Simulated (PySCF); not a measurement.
Gas-phase reaction: 2 SnBr2 + 2 O = SnO2 + SnBr4

Computed with PySCF and rigid-rotor harmonic-oscillator thermochemistry at 1 bar. † marks an energy on the PBE0/def2-TZVP geometry and frequencies. Open shells (unrestricted): O (multiplicity 3); the rest are closed-shell singlets. Spin-orbit splitting is ignored; it lowers the true energy and changes the entropy of O. B3LYP is the form with VWN-RPA correlation. Sn: scalar-relativistic def2 core potential, no spin-orbit coupling. Br: all electrons, no relativistic terms. SnO2: computed as isolated molecules; such fragments, hydroxides, amides, oligomers or adducts are transient or little studied in the gas.

r2SCAN/def2-TZVP† gives ΔH°(298 K) = -545 kJ.

**Question.** What do BLYP/def2-TZVP†, B3LYP/def2-TZVP†, HF/def2-TZVP† give?

**Answer.** BLYP/def2-TZVP†: -536 kJ; B3LYP/def2-TZVP†: -473 kJ; HF/def2-TZVP†: 25 kJ. For scale, ΔH°(298 K) is -545 kJ at this level, -512 kJ at ωB97M-V/def2-TZVP†, and runs from -990 to 25 kJ over the 17 levels computed.
